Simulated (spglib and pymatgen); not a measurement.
```cif
data_Pd13Tl9
_chemical_formula_sum 'Tl9 Pd13'
_space_group_name_H-M_alt 'P-3m1'
_space_group_IT_number 164
_space_group_name_Hall '-P 3 2"'
_cell_length_a 9.07017
_cell_length_b 9.07017
_cell_length_c 5.72252
_cell_angle_alpha 90.000
_cell_angle_beta 90.000
_cell_angle_gamma 120.000
loop_
_atom_site_label
_atom_site_type_symbol
_atom_site_symmetry_multiplicity
_atom_site_Wyckoff_symbol
_atom_site_fract_x
_atom_site_fract_y
_atom_site_fract_z
_atom_site_occupancy
Tl1 Tl 1 b 0.00000 0.00000 0.50000 1
Tl2 Tl 2 d 0.66667 0.33333 0.25118 1
Tl3 Tl 6 i 0.19267 0.38534 0.24622 1
Pd1 Pd 1 a 0.00000 0.00000 0.00000 1
Pd2 Pd 3 e 0.00000 0.50000 0.00000 1
Pd3 Pd 3 f 0.50000 0.50000 0.50000 1
Pd4 Pd 6 i 0.31838 0.15919 0.24745 1
```

Problem. Do the factor-group analysis of the Γ-point phonons.

Solution. Point group -3m, 22 atoms in the primitive cell, 66 modes. Γ = 5A1g + 2A2g + 7Eg + 4A1u + 11A2u + 15Eu. Acoustic: A2u + Eu. IR active: 10A2u + 14Eu. Raman active: 5A1g + 7Eg. Silent: 2A2g + 4A1u. (Labels as in phonopy's character tables, standard setting.)

Coordinates from mp-1297 of the Materials Project (computed, not measured). Analysis: spglib and pymatgen, 0.01 Å.
